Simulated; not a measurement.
# LiCl/SrO: short-period superlattices

Wanted: band edges and complex bands along the stacking of LiCl/SrO. The crystals are LiCl rock salt(001) and SrO rock salt(001), on a common net of side 3.677 Å (+1.0 % and +0.0 % against typed lattice constants near PBE's). Layer spacings come from each crystal relaxed along the normal on that net, and the joins take the mean spacing. The stacks are then relaxed. The first steps treat the bulk crystals alone.

Method: PBE DFT, plane waves, PAW files, in the first sound run; inputs show where later runs differ.

**1. Starting point**

Symmetry: I4/mmm, No. 139, tetragonal system. Conventional cell: a = 3.677 Å, b = 3.677 Å, c = 5.115 Å, α = 90.00°, β = 90.00°, γ = 90.00°. Nearest to Cl lie 6 Li at 2.56 to 2.60 Å. Nearest to Li lie 6 Cl at 2.56 to 2.60 Å. Farther neighbours and most contacts between anions are not listed.

**2. Relaxing along the normal, strain 0.0097, crystal LiCl rock salt(001)**

The crystal is held to the common net and relaxed along the normal.

Input file input.yaml:

```yaml
crystal:
  lattice:
    - [3.677, 0.0, 0.0]
    - [0.0, 3.677, 0.0]
    - [0.0, 0.0, 5.1149557118]
  atoms:
    - { symbol: Cl, position: [0.0, 0.0, 0.0] }
    - { symbol: Li, position: [0.5, 0.5, 0.0] }
    - { symbol: Cl, position: [0.5, 0.5, 0.5] }
    - { symbol: Li, position: [0.0, 0.0, 0.5] }
kpoints:
  mp_grid: { grid: [6, 6, 6] }
scf:
  occupations: { method: fixed }
  max_iter: 120
hamiltonian:
  xc: pbe
output: {}
relax:
  f_tol: 0.01
  max_steps: 40
  cell: { fix: [a, b, angles] }
```

The run is started by

```console
> dft run input.yaml --threads 4 --pin off --max-ram 10240MiB --backend cpu --events-out ev --progress --plain --runs-dir out
```

Numbers of over 12 decimals in the logs are rounded to 6 here.

The log of the run:

```text
Engine: dft, aarch64-unknown-linux-gnu
Pseudopotentials: kind: paw
Pseudopotential: Cl, paw, valence charge 7, recommended cutoff 420 eV (normal), Cl.paw
Pseudopotential: Li, paw, valence charge 3, recommended cutoff 420 eV (normal), Li.paw
Functional definition: PBE
  parameter kappa = 0.804
  parameter beta = 0.066725
  exchange = pbe_x(kappa = kappa, mu = beta*pi^2/3)
  correlation = pbe_c(beta = beta)
Crystal: 4 atoms, lattice volume = 69.156 Å³
Basis set: ecut = 420 eV, 1337 PW (Γ), exchange–correlation on 50×50×72 points (8 copies of the dense FFT grid, shifted against one another)
Bands: 14, of which v1, the nominal top of the filled ones, is band 10 counted from 1 (9 counted from 0)
Symmetry: 32 space group operations
Space group: I4/mmm (ITA 139), of the structure as read, at distance tolerance 4.1e-5 Å
k-points: 40 of 216
Non-local potential: Cl, projectors of the file, l = 0: 2, l = 1: 2, l = 2: 2
Non-local potential: Li, projectors of the file, l = 0: 3, l = 1: 2, l = 2: 1
PAW form: soft (Blöchl's): semilocal exchange-correlation on the pseudo side does not see the compensation charge
PAW one-centre angular grid: Cl, 110 points (default); XC on 64 Gauss nodes
PAW one-centre angular grid: Li, 110 points (default); XC on 64 Gauss nodes
Initial density: superposition of atomic densities (neutral atoms: chi_scale 0, normalization atom), corrected by the library's trained network
Initial wavefunctions: pseudopotential atomic-orbital guess
Functional: x = pbe(κ = 0.804, μ = 0.219515), c = pbe(β = 0.066725)
SCF iter   1: F=—  HF=-2575.666259 eV  |F-HF|=—  |Δ(HF+E_count)|=         —  Δρ=2.26e-4  dr2=2.74e-5  ethr=1.77e-3  ⟨swp⟩=4.4  Hψ=2488  notcnv=0  defer=17
preconditioner: auto → none  [insulator: Δε(μ)=6.180 eV  Ē_g=12.883 eV  n_scr=14 (ndim 8)  ℏωp=17.9 eV  f_vac=0.000  ε∞_Penn≈2.9]
SCF iter   2: F=—  HF=-2575.665668 eV  |F-HF|=—  |Δ(HF+E_count)|=   5.91e-4  Δρ=1.62e-4  dr2=2.50e-5  ethr=1.37e-7  ⟨swp⟩=2.7  Hψ=1444  notcnv=0  defer=80
SCF iter   3: F=—  HF=-2575.665632 eV  |F-HF|=—  |Δ(HF+E_count)|=   3.63e-5  Δρ=6.39e-5  dr2=2.12e-6  ethr=1.25e-7  ⟨swp⟩=2.0  Hψ=880  notcnv=0  defer=80
SCF iter   4: F=—  HF=-2575.665631 eV  |F-HF|=—  |Δ(HF+E_count)|=   1.42e-6  Δρ=3.20e-5  dr2=7.68e-7  ethr=1.06e-8  ⟨swp⟩=2.4  Hψ=767  notcnv=0  defer=80
iter 5 did not close the SCF: its close was put off for the readings that it lacked (scf_convergence_deferred on its scf_iter line)
SCF iter   5: F=-2575.665630 eV  HF=-2575.665631 eV  |F-HF|=3.34e-8  |Δ(HF+E_count)|=   2.36e-7  Δρ=8.22e-6  dr2=4.57e-8  ethr=3.84e-9  ⟨swp⟩=2.4  Hψ=864  notcnv=0  defer=80
SCF iter   6: F=-2575.665630 eV  HF=-2575.665630 eV  |F-HF|=8.34e-10  |Δ(HF+E_count)|=   1.41e-8  Δρ=1.24e-6  dr2=1.13e-9  ethr=2.29e-10  ⟨swp⟩=2.0  Hψ=1967  notcnv=0
SCF 1 converged in 6 iterations: F = -2575.665630 eV  dr2 = 1.13e-9
  greatest PAW one-centre occupation: 1.000 electrons in one spin orbital (limit 2), on the Li atom at site 3 (counted from 0), in its partial waves of l = 0
relax step   1: F+E_penalty+E_count = -2575.66563049 eV  Δ(F+E_penalty+E_count) = +0.000e0 eV  max|allowed force component| = 9.060e-31 eV/Å  Δτ_max = 0.0000 Å  P = -0.363 GPa  Ω = 69.156 Å³  fix = [a, b, alpha, beta, gamma]  reactions: a -0.515, b -0.515 GPa  (6 SCF iters, dr2 threshold 1.00e-7 eV, accepted)
Crystal: 4 atoms, lattice volume = 69.127 Å³
Initial density: handed on by an earlier stage of this run
Initial wavefunctions: those handed on with the density
iter 1 solved again at ethr=6.68e-10 eV; its pass at ethr=3.10e-3 eV (dr2=1.34e-7 eV) is discarded
SCF iter   1: F=—  HF=-2575.665809 eV  |F-HF|=—  |Δ(HF+E_count)|=         —  Δρ=1.92e-5  dr2=2.27e-7  ethr=6.68e-10  ⟨swp⟩=3.0  Hψ=3077  notcnv=0  defer=2
automatic band count: iteration 1 solves 13 bands in place of 14: the levels show a gap, and the empty bands left out lie too high to hold charge; the band table lists the bands solved (type scf.n_extra_bands for more)
preconditioner: auto → none  [insulator: Δε(μ)=6.178 eV  Ē_g=12.569 eV  n_scr=14 (ndim 8)  ℏωp=17.9 eV  f_vac=0.000  ε∞_Penn≈3.0]
SCF iter   2: F=—  HF=-2575.665639 eV  |F-HF|=—  |Δ(HF+E_count)|=   1.69e-4  Δρ=1.04e-5  dr2=9.60e-8  ethr=6.68e-10  ⟨swp⟩=2.0  Hψ=923  notcnv=0  defer=11
SCF iter   3: F=—  HF=-2575.665639 eV  |F-HF|=—  |Δ(HF+E_count)|=   6.16e-9  Δρ=4.66e-6  dr2=1.76e-8  ethr=4.80e-10  ⟨swp⟩=2.7  Hψ=885  notcnv=0  defer=11
SCF iter   4: F=-2575.665639 eV  HF=-2575.665639 eV  |F-HF|=2.31e-10  |Δ(HF+E_count)|=   3.69e-9  Δρ=1.11e-6  dr2=9.67e-10  ethr=4.14e-11  ⟨swp⟩=4.0  Hψ=1720  notcnv=0
SCF 2 converged in 4 iterations: F = -2575.665639 eV  dr2 = 9.67e-10
relax step   2: F+E_penalty+E_count = -2575.66563942 eV  Δ(F+E_penalty+E_count) = -8.921e-6 eV  max|allowed force component| = 3.383e-30 eV/Å  Δτ_max = 0.0000 Å  P = -0.349 GPa  Ω = 69.127 Å³  energy of the carried Pulay correction = +5.021e-7 eV  fix = [a, b, alpha, beta, gamma]  reactions: a -0.506, b -0.506 GPa  (4 SCF iters, dr2 threshold 8.27e-9 eV, accepted)
Initial wavefunctions: pseudopotential atomic-orbital guess (no wavefunctions were taken with the density)
iter 1 solved again at ethr=3.46e-7 eV; its pass at ethr=3.10e-3 eV (dr2=6.92e-5 eV) is discarded
SCF iter   1: F=—  HF=-2575.665809 eV  |F-HF|=—  |Δ(HF+E_count)|=         —  Δρ=8.97e-6  dr2=5.46e-8  ethr=3.46e-7  ⟨swp⟩=2.9  Hψ=3920  notcnv=0  defer=65
eigensolver tolerance schedule: the retry pair's looser diagonalisation over-reported the residual by 1267.73 of it (diagonalisation noise at 0.16 of the residual, at the tolerance the schedule requests for it); recorded, not acted on — ethr = c·dr2/N_el stays at c = 1.0e-1
preconditioner: auto → none  [insulator: Δε(μ)=6.178 eV  Ē_g=12.884 eV  n_scr=14 (ndim 8)  ℏωp=17.9 eV  f_vac=0.000  ε∞_Penn≈2.9]
SCF iter   2: F=—  HF=-2575.665639 eV  |F-HF|=—  |Δ(HF+E_count)|=   1.70e-4  Δρ=6.04e-6  dr2=3.23e-8  ethr=2.73e-10  ⟨swp⟩=3.3  Hψ=1202  notcnv=0  defer=22
SCF iter   3: F=—  HF=-2575.665639 eV  |F-HF|=—  |Δ(HF+E_count)|=   4.54e-9  Δρ=2.92e-6  dr2=6.64e-9  ethr=1.61e-10  ⟨swp⟩=2.4  Hψ=823  notcnv=0  defer=22
SCF iter   4: F=—  HF=-2575.665639 eV  |F-HF|=—  |Δ(HF+E_count)|=  7.55e-10  Δρ=1.41e-6  dr2=1.24e-9  ethr=3.32e-11  ⟨swp⟩=2.7  Hψ=905  notcnv=0  defer=22
SCF iter   5: F=—  HF=-2575.665639 eV  |F-HF|=—  |Δ(HF+E_count)|=   1.10e-9  Δρ=5.94e-7  dr2=2.29e-10  ethr=6.21e-12  ⟨swp⟩=2.6  Hψ=931  notcnv=0  defer=22
SCF iter   6: F=-2575.665639 eV  HF=-2575.665639 eV  |F-HF|=1.36e-11  |Δ(HF+E_count)|=  2.02e-10  Δρ=1.80e-7  dr2=2.07e-11  ethr=1.00e-12  ⟨swp⟩=2.6  Hψ=2107  notcnv=0
SCF 3 converged in 6 iterations: F = -2575.665639 eV  dr2 = 2.07e-11
relax step   3: F+E_penalty+E_count = -2575.66563900 eV  Δ(F+E_penalty+E_count) = +4.190e-7 eV  max|allowed force component| = 1.846e-30 eV/Å  Δτ_max = 0.0000 Å  P = -0.349 GPa  Ω = 69.127 Å³  fix = [a, b, alpha, beta, gamma]  reactions: a -0.506, b -0.506 GPa  stress off target by 3.47e-2 GPa on what of the cell is left free  SCF on the basis re-selected at this cell (its energy is not comparable with the rows above)  (6 SCF iters)
basis re-selected at this cell: Δ(F+E_penalty+E_count) = +4.190e-7 eV, ΔP = +0.000 GPa vs the last step (what re-selecting the basis moved, of the pressure what is left beyond the Pulay correction that the steps carried, after the strain that the cell walked since its last selection, with what the two solves' SCF thresholds leave and, on support functions, any second-order correction that the steps lacked; it is no m [...]
SCF converged after 6 iterations
Free energy (F): -2575.665639 eV
Harris-Foulkes:  -2575.665639 eV  (|F-HF|=1.36e-11)
Internal energy: -2575.665639 eV  (E = F + TS)
E sigma→0 (E₀):  -2575.665639 eV
Fermi energy:    1.515708 eV
--- Per-component energies (eV) ---
  E_band       = -209.975742
  E_kinetic    = 366.947035
  E_local      = -660.035574  (includes V_loc(G=0)·N_el)
  E_nonlocal   = -9.534608
  E_hartree    = 192.841365
  E_xc         = -237.124813
  E_vxc        = -273.560137  (∫ρ·V_xc dr)
  E_paw        = -1360.829134  (= ΣΔE_a)
  E_vpaw       = -19.475434  (= ΣTr[D̂ρ^β])
  E_aug_tail   = 0.000189  (compensation charges beyond the density's cutoff)
  E_ewald      = -867.930100
  E_smearing   = -0.000000  (= −TS)
  E_closure    = 0.000000  (closes the sum)
  Σ components = -2575.665639   (vs F -2575.665639, Δ=0.00e0)
--- Forces (eV/Å), atoms counted from 1 ---
  atom   1  Cl    -0.00000000    -0.00000000     0.00000000
  atom   2  Li    -0.00000000    -0.00000000     0.00000000
  atom   3  Cl    -0.00000000    -0.00000000    -0.00000000
  atom   4  Li    -0.00000000    -0.00000000    -0.00000000
  max |Σ_I F_I| component: 1.01e-28 eV/Å
--- Stress (GPa, compression-positive) ---
       -0.506049      -0.000000      -0.000000
       -0.000000      -0.506049       0.000000
       -0.000000       0.000000      -0.034684
  P = ⅓ Tr σ = -0.3489 GPa (-3.489 kbar)
--- Relaxed structure (2 steps of the walk, 2 accepted, 1 SCFs on fresh bases) ---
  F+E_penalty+E_count = -2575.66563900 eV   max|allowed force component| = 1.846e-30 eV/Å   (the final SCF, on the basis selected at the relaxed cell)
  cell:  # Å, volume = 69.1266 Å³
    - [3.677, 0.0, 0.0]
    - [0.0, 3.677, 0.0]
    - [0.0, 0.0, 5.112791]
  atoms:
    - { symbol: Cl, position: [0, 0, 0.0] }
    - { symbol: Li, position: [0.5, 0.5, 0.0] }
    - { symbol: Cl, position: [0.5, 0.5, 0.500000] }
    - { symbol: Li, position: [0, 0, 0.500000] }
```

Elapsed: 1.8 s, on 4 threads of Arm Neoverse V2, shared host; peak memory 0.34 GiB; 5 s of CPU time.

Little changed from the start: no atom moved by 0.005 Å and no cell edge by 0.1 %.

This step gave:

```
free energy  : -2575.6656 eV
Fermi energy : 1.516 eV
pressure     : -0.3489 GPa
```

**3. The bulk crystal and its band edges, strain 0.0097, crystal LiCl rock salt(001)**

The band edges of this cell are searched, off the mesh as well.

Input file input.yaml:

```yaml
crystal:
  lattice:
    - [3.677, 0.0, 0.0]
    - [0.0, 3.677, 0.0]
    - [0.0, 0.0, 5.1127912874]
  atoms:
    - { symbol: Cl, position: [0.0, 0.0, 0.0] }
    - { symbol: Li, position: [0.5, 0.5, 0.0] }
    - { symbol: Cl, position: [0.5, 0.5, 0.5] }
    - { symbol: Li, position: [0.0, 0.0, 0.5] }
kpoints:
  mp_grid: { grid: [8, 8, 6] }
  band_path: { path: [VBM, CBM], npoints: 24 }
scf:
  occupations: { method: fixed }
  max_iter: 120
hamiltonian:
  xc: pbe
output:
  eigenvalues: true
checkpoint:
  write: LiCl.run
  compress: false
  write_wavefunctions: false
```

The log of the run:

```text
[...]
Crystal: 4 atoms, lattice volume = 69.127 Å³
Basis set: ecut = 420 eV, 1337 PW (Γ)
Bands: 14, of which v1, the nominal top of the filled ones, is band 10 counted from 1 (9 counted from 0)
Symmetry: 32 space group operations
[...]
k-points: 60 of 384
[...]
SCF iter   1: F=—  HF=-2575.666373 eV  |F-HF|=—  |Δ(HF+E_count)|=         —  Δρ=2.34e-4  dr2=2.69e-5  ethr=1.77e-3  ⟨swp⟩=4.3  Hψ=3713  notcnv=0  defer=27
[...]
SCF iter   6: F=-2575.665886 eV  HF=-2575.665886 eV  |F-HF|=4.50e-11  |Δ(HF+E_count)|=   1.50e-8  Δρ=4.08e-7  dr2=7.49e-11  ethr=2.58e-10  ⟨swp⟩=4.2  Hψ=3857  notcnv=0
SCF 1 converged in 6 iterations: F = -2575.665886 eV  dr2 = 7.49e-11
[...]
NSCF: frozen V_eff on 40 k-points
[...]
SCF converged after 6 iterations
Free energy (F): -2575.665886 eV
[...]
Internal energy: -2575.665886 eV  (E = F + TS)
E sigma→0 (E₀):  -2575.665886 eV
Fermi energy:    1.515761 eV
[...]
--- Band table (eV; the first three rows and the last of 60) ---
  k-point 0: bands = [... 6 lower, 0.4109, 1.4678, 1.5158, 1.5158, 7.6935, 9.2569, 9.7261, 13.2289]
  k-point 1: bands = [... 6 lower, 0.4763, 1.2579, 1.4314, 1.4314, 8.0198, 9.3871, 9.8696, 12.8605]
  k-point 2: bands = [... 6 lower, 0.6603, 0.7212, 1.2097, 1.2097, 8.8855, 9.7659, 10.2956, 11.8941]
  k-point 59: bands = [... 6 lower, -0.5057, -0.5057, 0.4452, 0.4452, 10.9537, 10.9537, 11.5990, 11.5990]
```

It took 1.8 s on 4 threads; peak memory 0.33 GiB.

This step gave:

* free energy: -2575.6659 eV
* gap on the k-mesh: 6.178 eV
* gap on path: 6.178 eV, by band count; negative where bands overlap
* edge places on path: 0, 0.1157 1/A along the path

The electronic bands at the labelled points (eV, zero at the Fermi level (highest filled level under fixed occupations); v1 is the highest filled band, c1 the lowest empty one):

| point | v4 | v3 | v2 | v1 | c1 | c2 |
| --- | --- | --- | --- | --- | --- | --- |
| VBM | -1.08 | -0.10 | -0.08 | 0.00 | 6.28 | 7.80 |
| halfway | -1.10 | -0.06 | -0.03 | 0.00 | 6.21 | 7.76 |
| CBM | -1.10 | -0.05 | 0.00 | 0.00 | 6.18 | 7.74 |

The electronic bands as a text plot (rows in eV, shown from -2.8 to 7.7 only; labels by their first letter):

```
    7.5 |                                                ++++++++
    7.1 |
    6.6 |
    6.2 |++++++++++++++++++++++++++++++++++++++++++++++++++++++++
    5.8 |
    5.3 |
    4.9 |
    4.4 |
    4.0 |
    3.6 |
    3.1 |
    2.7 |
    2.3 |
    1.8 |
    1.4 |
    0.9 |
    0.5 |
    0.1 |********************************************************
   -0.4 |
   -0.8 |
   -1.3 |********************************************************
   -1.7 |
   -2.1 |
   -2.6 |********************************************************
         V                                                      C
```

The searched edges give 6.18 eV, as on the mesh.

**4. Relaxing along the normal, strain 0, crystal SrO rock salt(001)**

System of this step: SrO. The structure is cubic, space group Fm-3m (No. 225). Conventional cell: a = 5.200 Å, b = 5.200 Å, c = 5.200 Å, α = 90.00°, β = 90.00°, γ = 90.00°. Nearest to O lie 6 Sr at 2.60 Å. Nearest to Sr lie 6 O at 2.60 Å. Farther neighbours and most contacts between anions are not listed.

The crystal is held to the common net and relaxed along the normal.

Input file input.yaml:

```yaml
crystal:
  lattice:
    - [3.677, 0.0, 0.0]
    - [0.0, 3.677, 0.0]
    - [0.0, 0.0, 5.1999557118]
  atoms:
    - { symbol: O, position: [0.0, 0.0, 0.0] }
    - { symbol: Sr, position: [0.5, 0.5, 0.0] }
    - { symbol: O, position: [0.5, 0.5, 0.5] }
    - { symbol: Sr, position: [0.0, 0.0, 0.5] }
kpoints:
  mp_grid: { grid: [6, 6, 6] }
scf:
  occupations: { method: fixed }
  max_iter: 120
hamiltonian:
  xc: pbe
output: {}
relax:
  f_tol: 0.01
  max_steps: 40
  cell: { fix: [a, b, angles] }
```

The log of the run:

```text
[...]
Crystal: 4 atoms, lattice volume = 70.305 Å³
Basis set: ecut = 420 eV, 1393 PW (Γ), exchange–correlation on 50×50×72 points (8 copies of the dense FFT grid, shifted against one another)
Bands: 20, of which v1, the nominal top of the filled ones, is band 16 counted from 1 (15 counted from 0)
Symmetry: 32 space group operations
[...]
k-points: 40 of 216
[...]
SCF iter   1: F=—  HF=-8229.256842 eV  |F-HF|=—  |Δ(HF+E_count)|=         —  Δρ=4.26e-4  dr2=2.38e-5  ethr=1.77e-3  ⟨swp⟩=5.2  Hψ=3888  notcnv=0  defer=53
[...]
SCF iter   7: F=-8229.257304 eV  HF=-8229.257304 eV  |F-HF|=2.13e-8  |Δ(HF+E_count)|=   3.31e-8  Δρ=5.97e-6  dr2=2.55e-8  ethr=3.13e-10  ⟨swp⟩=4.7  Hψ=2609  notcnv=0
SCF 1 converged in 7 iterations: F = -8229.257304 eV  dr2 = 2.55e-8
[...]
relax step   1: F+E_penalty+E_count = -8229.25730399 eV  Δ(F+E_penalty+E_count) = +0.000e0 eV  max|allowed force component| = 6.607e-30 eV/Å  Δτ_max = 0.0000 Å  P = -0.243 GPa  Ω = 70.305 Å³  fix = [a, b, alpha, beta, gamma]  reactions: a -0.243, b -0.243 GPa  (7 SCF iters, dr2 threshold 1.00e-7 eV, accepted)
Crystal: 4 atoms, lattice volume = 70.161 Å³
[...]
SCF iter   4: F=-8229.257686 eV  HF=-8229.257686 eV  |F-HF|=2.83e-8  |Δ(HF+E_count)|=   1.15e-6  Δρ=1.07e-5  dr2=3.59e-8  ethr=4.58e-10  ⟨swp⟩=4.0  Hψ=3787  notcnv=0
SCF 2 converged in 4 iterations: F = -8229.257686 eV  dr2 = 3.59e-8
relax step   2: F+E_penalty+E_count = -8229.25768593 eV  Δ(F+E_penalty+E_count) = -3.819e-4 eV  max|allowed force component| = 2.840e-29 eV/Å  Δτ_max = 0.0000 Å  P = -0.061 GPa  Ω = 70.161 Å³  energy of the carried Pulay correction = +3.173e-4 eV  fix = [a, b, alpha, beta, gamma]  reactions: a -0.142, b -0.142 GPa  (4 SCF iters, dr2 threshold 1.47e-7 eV, accepted)
Crystal: 4 atoms, lattice volume = 70.203 Å³
[...]
SCF iter   4: F=-8229.257606 eV  HF=-8229.257606 eV  |F-HF|=6.66e-10  |Δ(HF+E_count)|=   8.76e-8  Δρ=2.80e-6  dr2=2.37e-9  ethr=7.87e-11  ⟨swp⟩=4.0  Hψ=3536  notcnv=0
SCF 3 converged in 4 iterations: F = -8229.257606 eV  dr2 = 2.37e-9
relax step   3: F+E_penalty+E_count = -8229.25760587 eV  Δ(F+E_penalty+E_count) = +8.006e-5 eV  max|allowed force component| = 7.950e-30 eV/Å  Δτ_max = 0.0000 Å  P = -0.115 GPa  Ω = 70.203 Å³  energy of the carried Pulay correction = +2.242e-4 eV  fix = [a, b, alpha, beta, gamma]  reactions: a -0.172, b -0.172 GPa  (4 SCF iters, dr2 threshold 2.52e-8 eV, accepted)
[...]
SCF iter   5: F=-8229.257395 eV  HF=-8229.257395 eV  |F-HF|=3.64e-12  |Δ(HF+E_count)|=  6.15e-10  Δρ=1.79e-7  dr2=1.08e-11  ethr=1.00e-12  ⟨swp⟩=4.0  Hψ=3847  notcnv=0
SCF 4 converged in 5 iterations: F = -8229.257395 eV  dr2 = 1.08e-11
relax step   4: F+E_penalty+E_count = -8229.25739468 eV  Δ(F+E_penalty+E_count) = +2.112e-4 eV  max|allowed force component| = 7.106e-30 eV/Å  Δτ_max = 0.0000 Å  P = -0.121 GPa  Ω = 70.203 Å³  fix = [a, b, alpha, beta, gamma]  reactions: a -0.176, b -0.176 GPa  stress off target by 1.06e-2 GPa on what of the cell is left free  SCF on the basis re-selected at this cell (its energy is not comparable with the rows above)  (5 SCF iters)
[...]
SCF converged after 5 iterations
Free energy (F): -8229.257395 eV
[...]
Internal energy: -8229.257395 eV  (E = F + TS)
E sigma→0 (E₀):  -8229.257395 eV
Fermi energy:    7.592862 eV
[...]
--- Stress (GPa, compression-positive) ---
       -0.175542       0.000000       0.000000
       -0.000000      -0.175542       0.000000
        0.000000       0.000000      -0.010600
  P = ⅓ Tr σ = -0.1206 GPa (-1.206 kbar)
--- Relaxed structure (3 steps of the walk, 3 accepted, 1 SCFs on fresh bases) ---
[...]
cell:  # Å, volume = 70.2030 Å³
    - [3.677, 0.0, 0.0]
    - [0.0, 3.677, 0.0]
    - [0.0, 0.0, 5.192405]
  atoms:
    - { symbol: O, position: [0, 0.0, 0] }
    - { symbol: Sr, position: [0.5, 0.5, 0] }
    - { symbol: O, position: [0.5, 0.5, 0.5] }
    - { symbol: Sr, position: [0, 0.0, 0.5] }
```

Wall time 2.2 s (4 threads); peak memory 0.36 GiB; 8 s of CPU time.

Relaxation path:

| step | energy less that of the first step (eV) | largest force component (eV/Å) | pressure (GPa) | volume (Å³) |
| --- | --- | --- | --- | --- |
| 1 | 0.0000 | 0.0000 | -0.24 | 70.31 |
| 2 | -0.0004 | 0.0000 | -0.06 | 70.16 |
| 3 | -0.0003 | 0.0000 | -0.12 | 70.20 |
| 4* | -0.0001 | 0.0000 | -0.12 | 70.20 |

Relaxation steps marked * repeat the geometry before them on a plane-wave basis chosen anew for their cell, so energy and pressure can jump there.

Forces are held to the 32 operations that the run works with; a distortion that breaks them can't arise in this run.

| cell as run | before | after | change |
| --- | --- | --- | --- |
| a (Å) | 3.677 | 3.677 | +0.0 % |
| b (Å) | 3.677 | 3.677 | +0.0 % |
| c (Å) | 5.200 | 5.192 | -0.1 % |
| volume (Å³/atom) | 17.58 | 17.55 | -0.1 % |

The relaxed structure:

```xyz
4
Lattice="3.6770 0.0000 0.0000 0.0000 3.6770 0.0000 0.0000 0.0000 5.1924" Properties=species:S:1:pos:R:3 pbc="T T T"
O     0.0000    0.0000    0.0000
Sr    1.8385    1.8385    0.0000
O     1.8385    1.8385    2.5962
Sr    0.0000    0.0000    2.5962
```

Numbers from this step:

| Item | Value |
| --- | --- |
| free energy | -8229.2574 eV |
| Fermi energy | 7.593 eV |
| pressure | -0.1206 GPa |

(Part 1 of 4 ends here.)

[Logs are printed without paths, hosts, clocks, repeated set-up lines and the standing remarks that a program may print on its own settings, such as how far it seeks lower states.]

[Hosts, paths, dates, database ids (printed as entryN), source tags and the programs' standing remarks are cut or masked in the printed files.]
